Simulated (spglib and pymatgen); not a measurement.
## Dy$_{5}$Tl$_{3}$ structure problem

```
CELL_PARAMETERS angstrom
      8.95519     0.00000     0.00000
     -4.47759     7.75542     0.00000
      0.00000     0.00000     6.64711
ATOMIC_POSITIONS crystal
  Dy 0.66667 0.33333 0.50000
  Dy 0.33333 0.66667 0.50000
  Dy 0.33333 0.66667 0.00000
  Dy 0.66667 0.33333 0.00000
  Dy 0.76359 0.76359 0.25000
  Dy 0.23641 0.23641 0.75000
  Dy 0.00000 0.76359 0.75000
  Dy 0.00000 0.23641 0.25000
  Dy 0.23641 0.00000 0.25000
  Dy 0.76359 0.00000 0.75000
  Tl 0.40277 0.40277 0.25000
  Tl 0.59723 0.59723 0.75000
  Tl 0.00000 0.40277 0.75000
  Tl 0.00000 0.59723 0.25000
  Tl 0.59723 0.00000 0.25000
  Tl 0.40277 0.00000 0.75000
```

**Question.** Give the reciprocal lattice vectors (with 2π) and the volume of the Brillouin zone.

**Answer.** rows in 1/Å:
```
0.7016  0.4051  0.0000
0.0000  0.8102  0.0000
0.0000  0.0000  0.9453
```

Zone volume 0.5373 Å⁻³.

**Question.** How many irreducible k-points remain of a Γ-centred 6×6×8 mesh, with time reversal?

**Answer.** 35 of 288.

**Question.** Which high-symmetry points and path would a band plot use?

**Answer.** One answer among several that fit: the path of Hinuma et al. (seekpath, lattice type hP2): Γ–M, M–K, K–Γ, Γ–A, A–L, L–H, H–A, L–M, H–K.

```json
[
 {"point": "Γ", "k1": "0.0000", "k2": "0.0000", "k3": "0.0000"},
 {"point": "M", "k1": "0.5000", "k2": "0.0000", "k3": "0.0000"},
 {"point": "K", "k1": "0.3333", "k2": "0.3333", "k3": "0.0000"},
 {"point": "A", "k1": "0.0000", "k2": "0.0000", "k3": "0.5000"},
 {"point": "L", "k1": "0.5000", "k2": "0.0000", "k3": "0.5000"},
 {"point": "H", "k1": "0.3333", "k2": "0.3333", "k3": "0.5000"}
]
```

Structure: Materials Project mp-1181553, relaxed with DFT. Worked out with spglib and pymatgen to 0.01 Å.
